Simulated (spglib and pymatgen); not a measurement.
This cell was written in a non-standard basis with a shifted origin.

```
CELL_PARAMETERS angstrom
     -2.49529    -9.87575   -12.27407
     11.30443    -0.98368     8.56494
     -8.00167    -6.89255    -9.90066
ATOMIC_POSITIONS crystal
  H  0.09452 0.51649 0.42230
  H  0.45562 0.22009 0.71150
  H  0.48432 0.62669 0.23730
  H  0.92372 0.71449 0.04110
  H  0.07622 0.39409 0.54100
  H  0.68842 0.04739 0.42970
  H  0.70952 0.42869 0.56410
  H  0.14002 0.09579 0.98030
  H  0.67322 0.31729 0.59030
  H  0.22122 0.74909 0.40000
  H  0.25262 0.92309 0.81870
  H  0.66462 0.82589 0.31030
  O  0.41362 0.66569 0.77280
  O  0.74152 0.34569 0.91770
  O  0.10182 0.47749 0.95020
  O  0.78972 0.79749 0.78950
  O  0.99472 0.08439 0.63710
  O  0.52032 0.05879 0.08630
  O  0.64022 0.42479 0.91040
  O  0.16892 0.22179 0.29160
  O  0.24942 0.51239 0.67710
  O  0.88342 0.50659 0.04090
  O  0.96932 0.92139 0.80860
  O  0.63102 0.63079 0.68090
  O  0.50952 0.23699 0.73080
  O  0.34032 0.90619 0.65780
  O  0.84662 0.71839 0.84120
  O  0.25342 0.63659 0.06070
  O  0.15772 0.92829 0.04740
  O  0.37112 0.21489 0.66220
  O  0.69322 0.42329 0.64300
  O  0.89662 0.71989 0.00560
  P  0.32272 0.75439 0.03790
  P  0.74252 0.91259 0.02250
  P  0.18832 0.38879 0.68950
  P  0.92452 0.23059 0.54890
  Zr 0.93482 0.64249 0.38200
  Zr 0.57662 0.50069 0.34500
```

**Question.** Determine the space group and list the independent atoms.

**Answer.** Monoclinic, point group 2, Pearson symbol mP38; the primitive cell holds 38 atoms. Sites, in one of the equivalent choices of origin:

Space group P2₁ (No. 4); a = 5.466 Å, b = 6.697 Å, c = 12.540 Å, α = γ = 90.00°, β = 99.41°

| atom | site | symmetry | x | y | z |
|---|---|---|---|---|---|
| Zr | 2a | 1 | 0.1976 | 0.2472 | 0.8733 |
| H | 2a | 1 | 0.4980 | 0.1402 | 0.3245 |
| H | 2a | 1 | 0.3976 | 0.2809 | 0.5473 |
| H | 2a | 1 | 0.8456 | 0.3081 | 0.2973 |
| H | 2a | 1 | 0.0479 | 0.3456 | 0.6006 |
| H | 2a | 1 | 0.1443 | 0.6604 | 0.6014 |
| H | 2a | 1 | 0.0011 | 0.9057 | 0.5231 |
| P | 2a | 1 | 0.7586 | 0.2470 | 0.0586 |
| P | 2a | 1 | 0.3542 | 0.8250 | 0.3048 |
| O | 2a | 1 | 0.0672 | 0.7492 | 0.0269 |
| O | 2a | 1 | 0.8073 | 0.4317 | 0.1335 |
| O | 2a | 1 | 0.8051 | 0.0599 | 0.1299 |
| O | 2a | 1 | 0.5126 | 0.7490 | 0.0002 |
| O | 2a | 1 | 0.0859 | 0.7559 | 0.2708 |
| O | 2a | 1 | 0.4600 | 0.2571 | 0.7659 |
| O | 2a | 1 | 0.3413 | 0.0606 | 0.3089 |
| O | 2a | 1 | 0.5686 | 0.2349 | 0.5782 |
| O | 2a | 1 | 0.7830 | 0.2864 | 0.3653 |
| O | 2a | 1 | 0.1211 | 0.4164 | 0.5443 |

Coordinates from mp-697914 of the Materials Project (computed, not measured). Analysis: spglib and pymatgen, 0.01 Å.
